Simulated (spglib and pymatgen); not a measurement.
## LaOs2 in Fd-3m

```cif
data_La8Os16
_chemical_formula_sum 'La8 Os16'
_space_group_name_H-M_alt 'Fd-3m :1'
_space_group_IT_number 227
_space_group_name_Hall 'F 4d 2 3 -1d'
_cell_length_a 7.73323
_cell_length_b 7.73323
_cell_length_c 7.73323
_cell_angle_alpha 90.000
_cell_angle_beta 90.000
_cell_angle_gamma 90.000
loop_
_atom_site_label
_atom_site_type_symbol
_atom_site_symmetry_multiplicity
_atom_site_Wyckoff_symbol
_atom_site_fract_x
_atom_site_fract_y
_atom_site_fract_z
_atom_site_occupancy
La1 La 8 b 0.50000 0.50000 0.50000 1
Os1 Os 16 c 0.12500 0.12500 0.12500 1
```

What layers does a cut along (211) meet, and what is the surface unit cell?

Surface mesh 5.468 Å × 13.394 Å, angle 90.0°, area 73.24 Å². The stacking repeats (up to a lateral shift) every 1.579 Å. Layers (atoms within 0.1 Å grouped), per mesh:

| layer | height (Å) | atoms | gap to next (Å) |
|---|---|---|---|
| 1 | 0.00 | Os2 La2 | 0.79 |
| 2 | 0.79 | Os2 | 0.79 |

The structure is the DFT-relaxed one (GGA, GGA+U or r2SCAN) of Materials Project entry mp-1768. (spglib and pymatgen; tolerance 0.01 Å.)
